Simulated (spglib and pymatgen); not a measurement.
```cif
data_Cl6Cs2Fe2
_chemical_formula_sum 'Cs2 Fe2 Cl6'
_space_group_name_H-M_alt 'P63/mmc'
_space_group_IT_number 194
_space_group_name_Hall '-P 6c 2c'
_cell_length_a 7.50008
_cell_length_b 7.50008
_cell_length_c 5.84860
_cell_angle_alpha 90.000
_cell_angle_beta 90.000
_cell_angle_gamma 120.000
loop_
_atom_site_label
_atom_site_type_symbol
_atom_site_symmetry_multiplicity
_atom_site_Wyckoff_symbol
_atom_site_fract_x
_atom_site_fract_y
_atom_site_fract_z
_atom_site_occupancy
Cs1 Cs 2 d 0.66667 0.33333 0.25000 1
Fe1 Fe 2 a 0.00000 0.00000 0.00000 1
Cl1 Cl 6 h 0.15460 0.30919 0.25000 1
```

Problem. With the formal charges Cs +1, Fe +2, Cl -1, give the electrostatic site potentials and the Ewald energy per formula unit.

Solution. Ewald energy -33.43 eV per CsFeCl3 (-3225 kJ/mol). Potentials: Cs (2d) -7.84 V, Fe (2a) -15.02 V, Cl (6h) 9.66 V (zero of potential: the cell average). This is the point-charge term alone, without repulsion, polarisation or covalency.

Structure: Materials Project mp-29400, relaxed with DFT. Analysis: spglib and pymatgen, 0.01 Å.
